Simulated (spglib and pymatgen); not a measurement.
# Tb3Al structure problem

The cell below is in an arbitrary setting: basis, origin, orientation and order of atoms are not standard.

```
Tb3Al
1.0
   -2.05243    -3.82935     1.94678
   -3.85489     2.59391     1.03817
   -3.69816     5.29452    -5.12745
Al Tb
1 3
Direct
  0.43272   0.21448   0.71090
  0.93272   0.21448   0.21090
  0.93272   0.71448   0.71090
  0.43272   0.71448   0.21090
```

Determine the space group and list the independent atoms.

Cubic, point group m-3m, Pearson symbol cP4, Cu3Au type structure; the primitive cell holds 4 atoms. Sites, in one of the equivalent choices of origin:

Space group Pm-3m (No. 221); a = 4.761 Å, b = 4.761 Å, c = 4.761 Å, α = 90.00°, β = 90.00°, γ = 90.00°

```csv
atom,site,symmetry,x,y,z
Tb,3c,4/mm.m,0.0000,0.5000,0.5000
Al,1a,m-3m,0.0000,0.0000,0.0000
```

Coordinates from mp-11226 of the Materials Project (computed, not measured). (spglib and pymatgen; tolerance 0.01 Å.)
